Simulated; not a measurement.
A set of cells, compared by their Bader charge of Mn.

Cell A: MnO (R-3m), 4 atoms in the cell; spin state with PBE: moments up on 1 and down on 1 atoms, net moment 0.0 μB a cell, k-point mesh 12×12×12 on the run's own vectors.
```xyz
4
Lattice="-1.5919 2.7572 0.0000 -3.1838 0.0000 0.0000 -1.5919 0.9191 4.9649" Properties=species:S:1:pos:R:3 pbc="T T T"
Mn    -1.5919     0.9191     4.9649
Mn    -3.1838     1.8382     2.4824
O     -4.7757     2.7572     3.7237
O     -1.5919     0.9191     1.2412
```
Directions of the spins with PBE, in the order of the atoms (0 for none): + - 0 0.

Cell B: MnO2 (rutile, P4₂/mnm), 6 atoms in the cell; metallic (partly filled levels) with PBE; spin state with PBE: moments up on 1 and down on 1 atoms, net moment 0.0 μB a cell, k-point mesh 10×8×8 on the run's own vectors.
```xyz
6
Lattice="0.0000 0.0000 2.8719 3.1290 -3.1291 0.0000 3.1290 3.1291 0.0000" Properties=species:S:1:pos:R:3 pbc="T T T"
Mn     0.0000     0.0000     0.0000
Mn     3.1290     0.0000     1.4360
O      3.1290    -1.2244     0.0000
O      1.2244     0.0000     1.4360
O      3.1290     1.2244     0.0000
O      5.0337     0.0000     1.4360
```
Directions of the spins with PBE, in the order of the atoms (0 for none): + - 0 0 0 0.

Plane-wave PAW calculations with the program, its PAW set soft_1, cutoff 420 eV. The structures are at rest with PBE. Neutral cells; Fermi-Dirac smearing of at most 0.05 eV in the solids, energies taken to zero width. No structure search was made; lower ones may exist. The d electrons get no Hubbard U. No search over spin orders was made beyond those shown. A dispersion term ran beside these levels; it doesn't touch the electrons. Electrons of density maxima off the nuclei are shared among the atoms. Mean over the atoms, with the range where they differ; positive means electrons lost.

Problem. Predict the Bader charge of Mn (e) of each cell with PBE.

Solution. 
```csv
cell,PBE
A,1.38
B,1.89
```

With PBE the value of B exceeds that of A by 0.51 e.
